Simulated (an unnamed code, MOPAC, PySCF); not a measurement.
Isomers of C3H4O. All species are isolated molecules in the gas phase. One relaxed conformer stands for each flexible species; it need not be the lowest. Strings in code marks are SMILES.

Quantity: electronic energy of isomers of C3H4O relative to `C=CC=O` (C–C–C–O torsion 180°), in kcal/mol. The restricted reference of `C=C=CO`, `C=CC=O` and `CC1=CO1` is unstable towards unrestricted orbitals. Semi-empirical values (MOPAC) are differences of heats of formation.

Level 1: frozen-core CCSD(T)/cc-pVTZ // B3LYP-D3(BJ)/def2-TZVP (unnamed code)
Level 2: PBE-D3(BJ)/def2-TZVP // B3LYP-D3(BJ)/def2-TZVP (PySCF)
Level 3: HF/6-31G* // B3LYP-D3(BJ)/def2-TZVP (PySCF)
Level 4: AM1 // B3LYP-D3(BJ)/def2-TZVP (MOPAC)

```json
[
 {"species": "`C1[C@@H]2O[C@H]12`", "level 2": "52.7", "level 3": "67.4", "level 4": "83.4"},
 {"species": "`CC=C=O`", "level 2": "-3.14", "level 3": "1.66", "level 4": "4.50"},
 {"species": "`C#CCO`", "level 2": "32.2", "level 3": "35.8", "level 4": "16.0"},
 {"species": "`C=C=CO`", "level 2": "25.2", "level 3": "36.5", "level 4": "19.6"},
 {"species": "`CC1=CO1`", "level 2": "64.7", "level 3": "81.7", "level 4": "77.8"},
 {"species": "`C=C1CO1`", "level 2": "26.2", "level 3": "37.3", "level 4": "42.3"},
 {"species": "`CC#CO`", "level 2": "30.5", "level 3": "35.8", "level 4": "25.4"},
 {"species": "`OC1=CC1` (H–O–C–C torsion 180°)", "level 2": "40.0", "level 3": "53.5", "level 4": "50.9"},
 {"species": "`O=C1CC1`", "level 2": "16.1", "level 3": "22.4", "level 4": "20.3"},
 {"species": "`C#COC`", "level 2": "44.1", "level 3": "45.4", "level 4": "41.9"}
]
```

What does level 1 give for each, and how far do the other levels lie from it on average?


- `C1[C@@H]2O[C@H]12`: 58.1
- `CC=C=O`: 0.47
- `C#CCO`: 28.7
- `C=C=CO`: 27.9
- `CC1=CO1`: 69.6
- `C=C1CO1`: 31.0
- `CC#CO`: 30.2
- `OC1=CC1` (H–O–C–C torsion 180°): 43.9
- `O=C1CC1`: 20.9
- `C#COC`: 43.1
Mean absolute difference from level 1, which has limits of its own, over these rows (drawn at random from the members that have all these levels): level 2 3.48 kcal/mol, level 3 6.35 kcal/mol, level 4 8.36 kcal/mol.
